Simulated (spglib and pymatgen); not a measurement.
Simulated powder pattern, Fe Kα, λ = 1.93735 Å (kinematic, ideal powder, no thermal factors, no anomalous dispersion; the 14 strongest lines at most, above 1 %, up to 2θ = 90°):

| 2θ (°) | I/Imax (%) |
|---|---|
| 21.28 | 6.2 |
| 22.92 | 18 |
| 28.81 | 8.9 |
| 36.10 | 100 |
| 38.31 | 9.1 |
| 41.20 | 15 |
| 43.34 | 6.7 |
| 46.82 | 6.1 |
| 47.66 | 10.0 |
| 59.68 | 18 |
| 61.34 | 34 |
| 71.77 | 28 |
| 74.78 | 13 |
| 76.58 | 6.2 |

Problem. Which structure gives this pattern?
A) Cu2SnHgS4, I-42m (No. 121), a = b = 5.6181 Å, c = 11.0802 Å, α = β = γ = 90.00°
B) ZnCu2GeS4, Pmn2₁ (No. 31), a = 7.4030 Å, b = 6.4698 Å, c = 6.1521 Å, α = β = γ = 90.00°
C) Cu2HgGeS4, Pmn2₁ (No. 31), a = 7.6781 Å, b = 6.5215 Å, c = 6.3082 Å, α = β = γ = 90.00°
D) Cu2HgGeS4, I-42m (No. 121), a = b = 5.5065 Å, c = 10.4920 Å, α = β = γ = 90.00°

Solution. D, Cu2HgGeS4, I-42m (No. 121), a = b = 5.5065 Å, c = 10.4920 Å, α = β = γ = 90.00°

Other candidates: Cu2SnHgS4, DFT-relaxed, Materials Project mp-1025467; ZnCu2GeS4, DFT-relaxed, Materials Project mp-1105527; Cu2HgGeS4, DFT-relaxed, Materials Project mp-557574.

Structure: Materials Project mp-10952, relaxed with DFT. Analysis: spglib and pymatgen, 0.01 Å.
